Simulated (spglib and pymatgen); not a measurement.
## V2CoO6 structure problem

Space group C2/m (No. 12); a = 9.2578 Å, b = 3.4709 Å, c = 6.6074 Å, α = 90.00°, β = 110.93°, γ = 90.00°

```tsv
atom	site	symmetry	x	y	z
V	4i	m	0.1966	0.5000	0.1611
Co	2d	2/m	0.0000	0.5000	0.5000
O	4i	m	0.1923	0.0000	0.0645
O	4i	m	0.0382	0.5000	0.2313
O	4i	m	0.1487	0.0000	0.6071
```

Problem. Which reflections appear in the electron diffraction pattern down [211]?

Solution. one of each Friedel pair, out to 0.99 1/Å (kinematic intensities, thin crystal, no double diffraction; above 0.5 % of the strongest):

| hkl | g (1/Å) | d (Å) | I (%) |
|---|---|---|---|
| 1 -1 -1 | 0.331 | 3.025 | 91 |
| 1 1 -3 | 0.541 | 1.849 | 100 |
| 2 0 -4 | 0.605 | 1.652 | 100 |
| 2 -2 -2 | 0.661 | 1.513 | 94 |
| 3 -1 -5 | 0.812 | 1.232 | 6.2 |
| 1 -3 1 | 0.894 | 1.118 | 32 |
| 3 -3 -3 | 0.992 | 1.008 | 3.6 |

Structure: Materials Project mp-19311, relaxed with DFT. (spglib and pymatgen; tolerance 0.01 Å.)
